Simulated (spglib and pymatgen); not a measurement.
Dy(SiNi₅)₂ in P4/nmm

```cif
data_Dy2Ni20Si4
_chemical_formula_sum 'Dy2 Si4 Ni20'
_space_group_name_H-M_alt 'P4/nmm :1'
_space_group_IT_number 129
_space_group_name_Hall 'P 4ab 2ab -1ab'
_cell_length_a 8.08382
_cell_length_b 8.08382
_cell_length_c 4.63173
_cell_angle_alpha 90.000
_cell_angle_beta 90.000
_cell_angle_gamma 90.000
loop_
_space_group_symop_operation_xyz
  'x, y, z'
  '-y+1/2, x+1/2, z'
  '-x, -y, z'
  'y+1/2, -x+1/2, z'
  'x+1/2, -y+1/2, -z'
  '-y, -x, -z'
  '-x+1/2, y+1/2, -z'
  'y, x, -z'
  '-x+1/2, -y+1/2, -z'
  'y, -x, -z'
  'x+1/2, y+1/2, -z'
  '-y, x, -z'
  '-x, y, z'
  'y+1/2, x+1/2, z'
  'x, -y, z'
  '-y+1/2, -x+1/2, z'
loop_
_atom_site_label
_atom_site_type_symbol
_atom_site_symmetry_multiplicity
_atom_site_Wyckoff_symbol
_atom_site_fract_x
_atom_site_fract_y
_atom_site_fract_z
_atom_site_occupancy
Dy1 Dy 2 c 0.00000 0.50000 0.22056 1
Si1 Si 4 e 0.25000 0.25000 0.50000 1
Ni1 Ni 4 d 0.25000 0.25000 0.00000 1
Ni2 Ni 8 i 0.00000 0.14673 0.23846 1
Ni3 Ni 8 i 0.27556 0.00000 0.27084 1
```

Q: What layers does a cut along (100) meet, and what is the surface unit cell?

A: Surface mesh 4.632 Å × 8.084 Å, angle 90.0°, area 37.44 Å². The stacking repeats (up to a lateral shift) every 8.084 Å. Layers (atoms within 0.1 Å grouped), per mesh:

```csv
layer,height (Å),atoms,gap to next (Å)
1,0.00,Dy Ni4,1.19
2,1.19,Ni,0.63
3,1.81,Ni,0.21
4,2.02,Ni2 Si2,0.21
5,2.23,Ni,0.63
6,2.86,Ni,1.19
7,4.04,Dy Ni4,1.19
8,5.23,Ni,0.63
9,5.86,Ni,0.21
10,6.06,Ni2 Si2,0.21
11,6.27,Ni,0.63
12,6.90,Ni,1.19
```

Structure: Materials Project mp-542389, relaxed with DFT. Worked out with spglib and pymatgen to 0.01 Å.
